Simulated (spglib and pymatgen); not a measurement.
**EuIn4Pd: one structure**

Space group Cmcm (No. 63); a = 4.5769 Å, b = 17.0989 Å, c = 7.3915 Å, α = 90.00°, β = 90.00°, γ = 90.00°

```csv
atom,site,symmetry,x,y,z
Eu,4c,m2m,0.0000,0.1231,0.7500
In,4b,2/m..,0.0000,0.5000,0.0000
In,8f,m..,0.0000,0.6836,0.0482
In,4c,m2m,0.0000,0.0678,0.2500
Pd,4c,m2m,0.0000,0.2237,0.2500
```

### Question
Which reflections appear in the electron diffraction pattern down [110]?

### Answer
one of each Friedel pair, out to 0.71 1/Å (kinematic intensities, thin crystal, no double diffraction; above 0.5 % of the strongest):

```
hkl      g (1/Å)  d (Å)  I (%)
-------  -------  -----  -----
002        0.271  3.696    2.2
1 -1 2     0.353  2.836    100
1 -1 -2    0.353  2.836    100
2 -2 0     0.452  2.211    1.6
1 -1 3     0.465  2.152     20
1 -1 -3    0.465  2.152     20
004        0.541  1.848     93
1 -1 4     0.587  1.705    1.4
1 -1 -4    0.587  1.705    1.4
2 -2 3     0.608  1.645    5.3
2 -2 -3    0.608  1.645    5.3
3 -3 1     0.692  1.445    0.8
3 -3 -1    0.692  1.445    0.8
1 -1 5     0.713  1.402    3.9
1 -1 -5    0.713  1.402    3.9
```

The structure is the DFT-relaxed one (GGA, GGA+U or r2SCAN) of Materials Project entry mp-22008. Analysis: spglib and pymatgen, 0.01 Å.
